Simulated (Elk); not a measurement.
A self-consistent single point of MgO (P1, 2 atoms in the cell) with Elk.

Method of the run: PBE, all-electron FP-LAPW, Elk's shipped species files, APW+lo basis with extra local orbitals (Elk).

The change in words: lattice scaled by 0.98. Reference geometry:
```
MgO
1.0
    0.00000     2.09700     2.09700
    2.09700     0.00000     2.09700
    2.09700     2.09700     0.00000
Mg O
1 1
Cartesian
 -0.00175   0.01820  -0.01202
  2.09875   2.07880   2.10902
```

Reference input (self-consistent single point, DFT, PBE, all-electron FP-LAPW, Elk's shipped species files, APW+lo basis with extra local orbitals): xctype = 20; rgkmax = 7.5; stype = 0; swidth = 0.0001 Ha; ngridk = 11 11 11; gmaxvr = 16 1/bohr; nxlo = 2; lorbcnd = true; lmaxi = 2. This run's input differs from it in these lines:

```diff
@@ -31,5 +31,5 @@
 avec
-    0.0000000000    2.0970000000    2.0970000000
-    2.0970000000    0.0000000000    2.0970000000
-    2.0970000000    2.0970000000    0.0000000000
+    0.0000000000    2.0550600000    2.0550600000
+    2.0550600000    0.0000000000    2.0550600000
+    2.0550600000    2.0550600000    0.0000000000
```

Output, abridged:

```
│ Self-consistent loop started │
│ Loop number : 1 │
 total energy                :     -279.379464975
│ Loop number : 2 │
 total energy                :     -279.314110347
RMS change in Kohn-Sham potential (target) :    1.598665008     (  0.1000000000E-05)
Absolute change in total energy (target)   :   0.6535462792E-01 (  0.1000000000E-03)
│ Loop number : 3 │
 total energy                :     -279.210515783
RMS change in Kohn-Sham potential (target) :    1.539317131     (  0.1000000000E-05)
Absolute change in total energy (target)   :   0.1199332208     (  0.1000000000E-03)
│ Loop number : 4 │
   [... lines left out ...]
Absolute change in total energy (target)   :   0.7384907281E-04 (  0.1000000000E-03)
│ Loop number : 14 │
 total energy                :     -275.770253496
RMS change in Kohn-Sham potential (target) :   0.1714443813E-05 (  0.1000000000E-05)
Absolute change in total energy (target)   :   0.1368460767E-04 (  0.1000000000E-03)
│ Loop number : 15 │
 total energy                :     -275.770252983
RMS change in Kohn-Sham potential (target) :   0.6267117158E-06 (  0.1000000000E-05)
Absolute change in total energy (target)   :   0.3934733570E-05 (  0.1000000000E-03)
Convergence targets achieved

│ Loop number : 16 │

Energies :
 Fermi                       :     0.185919534433
 total energy                :     -275.770251822

Density of states at Fermi energy :   0.8084512362E-05
 (states/Hartree/unit cell)

Estimated indirect band gap :   0.1996304814
 from k-point      1 to k-point      1
Estimated direct band gap   :   0.1996304814
 at k-point      1

Charges :
 core                        :    4.000000000
 valence                     :    16.00000000
 interstitial                :    1.850532152
 muffin-tins (core leakage)
  species :    1 (Mg)
   atom    1                 :    10.57637377     ( -0.4440892099E-15)
  species :    2 (O)
   atom    1                 :    7.573094081     (  0.3251487879E-07)
 total in muffin-tins        :    18.14946785
 total calculated charge     :    20.00378652
 total charge                :    20.00000000
 error                       :   0.3786522967E-02

│ Self-consistent loop stopped │
```

The run converged in 16 iterations. The count includes the last loop, which Elk runs after its targets are met. Against the reference run the gap on the mesh goes from 4.813 to 5.432 eV.

The starting cell comes from a database of computed structures (which also holds hypothetical and non-ambient phases and stackings), without a prior relaxation at this level. Its atoms were displaced at random from the sites of space group no. 225. For this run, on top of that: lattice scaled by 0.98. Values depend on the basis (sphere radii, cutoffs, local orbitals), which need not be converged.

Cost on one core of a shared machine: roughly 9 min.
